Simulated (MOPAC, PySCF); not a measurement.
CH$_{5}$BGe, SMILES `[CH3][Ge][BH2]` (lower singlet), neutral singlet in the gas phase. This singlet lies 0.37 eV below the relaxed triplet at the level frozen-core CCSD(T)/cc-pVTZ // B3LYP-D3(BJ)/def2-TZVP (unnamed code).

Cartesian coordinates (Å):
```xyz
8

B      1.6522     0.3782    -0.2147
Ge     0.4170    -0.3653     1.2343
C     -1.3280    -0.3119     0.2139
H      2.2655    -0.3446    -0.9460
H      1.9281     1.5422    -0.2638
H     -1.5394     0.7072    -0.1163
H     -2.1439    -0.6694     0.8379
H     -1.2516    -0.9365    -0.6789
```
Charge 0, multiplicity 1.

All levels are single points at this geometry (B3LYP-D3(BJ)/def2-TZVP); Pople sets use spherical d functions. Orbital energies aren't observables, and empty levels follow the basis.

```csv
level,HOMO (eV),LUMO (eV),gap (eV),dipole (D),"vertical IE, Delta-SCF (eV)"
B3LYP-D3(BJ)/def2-TZVP in PySCF,-5.83,-2.60,3.22,0.94,–
PBE-D3(BJ)/def2-TZVP in PySCF,-5.02,-3.22,1.80,1.08,–
B3LYP/6-311+G** (LANL2DZ on Ge) in PySCF,-5.79,-2.59,3.20,1.01,–
B3LYP/6-31G* in PySCF,-5.66,-2.50,3.16,1.23,8.08
PM3 in MOPAC,-8.78,-0.79,7.99,0.89,–
PM7 in MOPAC,-7.74,-1.56,6.18,1.42,–
```
